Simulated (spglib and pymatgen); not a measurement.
Space group Cmcm (No. 63); a = 13.0168 Å, b = 7.5472 Å, c = 9.4953 Å, α = β = γ = 90.00°

```
atom  site  symmetry       x       y       z
----  ----  --------  ------  ------  ------
Gd      8g       ..m  0.3357  0.3333  0.2500
Ga      4c       m2m  0.0000  0.1301  0.2500
Ga     16h         1  0.1665  0.1680  0.0783
Ga      8f       m..  0.0000  0.6657  0.0651
Ga      8g       ..m  0.1029  0.4410  0.2500
Ir      8e       2..  0.3289  0.0000  0.0000
Ir      4a     2/m..  0.0000  0.0000  0.0000
```

Q: Do the factor-group analysis of the Γ-point phonons.

A: Point group mmm, 28 atoms in the primitive cell, 84 modes. Γ = 11Ag + 11B1g + 8B2g + 9B3g + 8Au + 12B1u + 14B2u + 11B3u. Acoustic: B1u + B2u + B3u. IR active: 11B1u + 13B2u + 10B3u. Raman active: 11Ag + 11B1g + 8B2g + 9B3g. Silent: 8Au. (Labels as in phonopy's character tables, standard setting.)

Coordinates from mp-1213497 of the Materials Project (computed, not measured). Worked out with spglib and pymatgen to 0.01 Å.
